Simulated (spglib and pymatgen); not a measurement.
# KCrF$_{6}$ structure problem

```cif
data_Cr3F18K3
_chemical_formula_sum 'K3 Cr3 F18'
_space_group_name_H-M_alt 'R-3 :H'
_space_group_IT_number 148
_space_group_name_Hall '-R 3'
_cell_length_a 7.29905
_cell_length_b 7.29905
_cell_length_c 7.10398
_cell_angle_alpha 90.000
_cell_angle_beta 90.000
_cell_angle_gamma 120.000
loop_
_atom_site_label
_atom_site_type_symbol
_atom_site_symmetry_multiplicity
_atom_site_Wyckoff_symbol
_atom_site_fract_x
_atom_site_fract_y
_atom_site_fract_z
_atom_site_occupancy
K1 K 3 a 0.00000 0.00000 0.00000 1
Cr1 Cr 3 b 0.00000 0.00000 0.50000 1
F1 F 18 f 0.24203 0.43924 0.02222 1
```

### Question
List the strongest reflections for neutron radiation (λ = 1.5401 Å).

### Answer
Simulated powder pattern, neutron, λ = 1.5401 Å (kinematic, ideal powder, no thermal factors, coherent scattering alone; the 30 strongest lines at most, above 1 %, up to 2θ = 90°):

| 2θ (°) | d (Å) | I/Imax (%) | hkl |
|---|---|---|---|
| 18.77 | 4.722 | 30 | (1 0 -1 1) |
| 24.36 | 3.650 | 8.8 | (1 1 -2 0) |
| 28.80 | 3.097 | 6.7 | (0 1 -1 2) |
| 30.93 | 2.888 | 14 | (0 2 -2 1) |
| 37.95 | 2.368 | 34 | (0003) |
| 38.07 | 2.361 | 7.7 | (2 0 -2 2) |
| 39.76 | 2.265 | 82 | (2 1 -3 1)+(3 -1 -2 1) |
| 42.87 | 2.107 | 6.1 | (3 0 -3 0) |
| 45.71 | 1.982 | 100 | (3 -2 -1 2)+(1 2 -3 2) |
| 53.80 | 1.702 | 10 | (1 3 -4 1)+(4 -3 -1 1) |
| 58.58 | 1.574 | 34 | (0 3 -3 3)+(3 0 -3 3) |
| 58.66 | 1.572 | 5.7 | (3 1 -4 2)+(4 -1 -3 2) |
| 59.89 | 1.543 | 10 | (4 0 -4 1) |
| 64.46 | 1.444 | 18 | (0 4 -4 2) |
| 65.40 | 1.425 | 57 | (2 1 -3 4)+(3 -1 -2 4) |
| 65.63 | 1.421 | 12 | (5 -2 -3 1)+(3 2 -5 1) |
| 67.87 | 1.379 | 19 | (1 4 -5 0)+(4 1 -5 0) |
| 72.92 | 1.296 | 14 | (2 0 -2 5) |
| 76.44 | 1.245 | 11 | (0 5 -5 1) |
| 78.19 | 1.221 | 14 | (3 -2 -1 5)+(1 2 -3 5) |
| 78.54 | 1.217 | 42 | (3 3 -6 0) |
| 80.49 | 1.192 | 17 | (1 4 -5 3)+(5 -1 -4 3) |
| 80.56 | 1.191 | 20 | (5 0 -5 2) |
| 81.14 | 1.184 | 9.8 | (0006) |
| 81.42 | 1.181 | 14 | (4 0 -4 4) |
| 81.64 | 1.178 | 13 | (2 4 -6 1)+(6 -4 -2 1) |
| 85.70 | 1.132 | 10 | (4 2 -6 2) |
| 86.56 | 1.123 | 7.7 | (5 -2 -3 4)+(3 2 -5 4) |
| 86.77 | 1.121 | 7.1 | (5 1 -6 1)+(6 -1 -5 1) |
| 88.47 | 1.104 | 18 | (3 1 -4 5)+(4 -1 -3 5) |

Coordinates from mp-20076 of the Materials Project (computed, not measured). Analysis: spglib and pymatgen, 0.01 Å.
